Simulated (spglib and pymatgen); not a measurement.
Simulated powder pattern, Fe Kα, λ = 1.93735 Å (kinematic, ideal powder, no thermal factors, no anomalous dispersion; the 14 strongest lines at most, above 1 %, up to 2θ = 90°):

| 2θ (°) | I/Imax (%) |
|---|---|
| 20.43 | 28 |
| 32.51 | 17 |
| 42.33 | 98 |
| 42.41 | 44 |
| 42.64 | 13 |
| 43.20 | 13 |
| 45.30 | 100 |
| 49.04 | 23 |
| 51.93 | 29 |
| 57.97 | 29 |
| 74.41 | 19 |
| 75.42 | 16 |
| 81.55 | 17 |
| 81.70 | 18 |

Task: To which candidate does the pattern belong?
(A) Dy2Re2Si2C, C2/m (No. 12), a = 10.9204 Å, b = 3.9977 Å, c = 6.9147 Å, α = γ = 90.00°, β = 127.84°
(B) Er2Re2Si2C, C2/m (No. 12), a = 10.8972 Å, b = 3.9779 Å, c = 6.8846 Å, α = γ = 90.00°, β = 127.43°
(C) DyCr2Si2C, P4/mmm (No. 123), a = b = 3.9788 Å, c = 5.2352 Å, α = β = γ = 90.00°

Result: A, Dy2Re2Si2C, C2/m (No. 12), a = 10.9204 Å, b = 3.9977 Å, c = 6.9147 Å, α = γ = 90.00°, β = 127.84°

Other candidates: Er2Re2Si2C, DFT-relaxed, Materials Project mp-1025362; DyCr2Si2C, DFT-relaxed, Materials Project mp-1206533.

Coordinates from mp-1025240 of the Materials Project (computed, not measured). Worked out with spglib and pymatgen to 0.01 Å.
